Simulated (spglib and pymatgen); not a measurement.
TbSnPt in Pnma

Space group Pnma (No. 62); a = 7.1786 Å, b = 4.4915 Å, c = 7.9278 Å, α = 90.00°, β = 90.00°, γ = 90.00°

```tsv
atom	site	symmetry	x	y	z
Tb	4c	.m.	0.0123	0.2500	0.8056
Sn	4c	.m.	0.1752	0.2500	0.4168
Pt	4c	.m.	0.2831	0.2500	0.0923
```

Describe the stacking of atomic layers parallel to (100) and the surface mesh of an ideal cut.

Surface mesh 4.492 Å × 7.928 Å, angle 90.0°, area 35.61 Å². The stacking repeats (up to a lateral shift) every 7.179 Å. Layers (atoms within 0.1 Å grouped), per mesh:

| layer | height (Å) | atoms | gap to next (Å) |
|---|---|---|---|
| 1 | 0.00 | Tb | 0.18 |
| 2 | 0.18 | Tb | 1.17 |
| 3 | 1.35 | Sn | 0.30 |
| 4 | 1.65 | Pt | 0.48 |
| 5 | 2.12 | Pt | 0.30 |
| 6 | 2.42 | Sn | 1.17 |
| 7 | 3.59 | Tb | 0.18 |
| 8 | 3.77 | Tb | 1.17 |
| 9 | 4.94 | Sn | 0.30 |
| 10 | 5.23 | Pt | 0.48 |
| 11 | 5.71 | Pt | 0.30 |
| 12 | 6.01 | Sn | 1.17 |

The structure is the DFT-relaxed one (GGA, GGA+U or r2SCAN) of Materials Project entry mp-22238. By spglib and pymatgen, symprec 0.01 Å.
